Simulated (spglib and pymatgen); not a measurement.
Space group Pm-3m (No. 221); a = b = c = 4.6949 Å, α = β = γ = 90.00°

```csv
atom,site,symmetry,x,y,z
Ce,1a,m-3m,0.0000,0.0000,0.0000
In,3c,4/mm.m,0.0000,0.5000,0.5000
```

Question: Generate every atomic position in the conventional cell.

Answer: 4 atoms, in fractional coordinates:

| atom | x | y | z |
|---|---|---|---|
| Ce | 0.0000 | 0.0000 | 0.0000 |
| In | 0.0000 | 0.5000 | 0.5000 |
| In | 0.5000 | 0.0000 | 0.5000 |
| In | 0.5000 | 0.5000 | 0.0000 |

Structure: Materials Project mp-20369, relaxed with DFT. Analysis: spglib and pymatgen, 0.01 Å.
